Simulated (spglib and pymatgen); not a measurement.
ZrP$_{2}$S$_{7}$ in Fddd

```cif
data_P32S112Zr16
_chemical_formula_sum 'Zr16 P32 S112'
_space_group_name_H-M_alt 'Fddd :1'
_space_group_IT_number 70
_space_group_name_Hall 'F 2 2 -1d'
_cell_length_a 8.96015
_cell_length_b 15.01212
_cell_length_c 29.96487
_cell_angle_alpha 90.000
_cell_angle_beta 90.000
_cell_angle_gamma 90.000
loop_
_atom_site_label
_atom_site_type_symbol
_atom_site_symmetry_multiplicity
_atom_site_Wyckoff_symbol
_atom_site_fract_x
_atom_site_fract_y
_atom_site_fract_z
_atom_site_occupancy
Zr1 Zr 16 g 0.00000 0.00000 0.11099 1
P1 P 32 h 0.00109 0.19171 0.05726 1
S1 S 16 f 0.00000 0.27334 0.00000 1
S2 S 32 h 0.05366 0.12173 0.17769 1
S3 S 32 h 0.10113 0.15649 0.30141 1
S4 S 32 h 0.02451 0.21741 0.60576 1
```

Decompose the zone-centre vibrations into irreducible representations and say which are IR or Raman active.

Point group mmm, 40 atoms in the primitive cell, 120 modes. Γ = 14Ag + 15B1g + 15B2g + 16B3g + 14Au + 15B1u + 15B2u + 16B3u. Acoustic: B1u + B2u + B3u. IR active: 14B1u + 14B2u + 15B3u. Raman active: 14Ag + 15B1g + 15B2g + 16B3g. Silent: 14Au. (Labels as in phonopy's character tables, standard setting.)

Structure: Materials Project mp-31014, relaxed with DFT. Worked out with spglib and pymatgen to 0.01 Å.
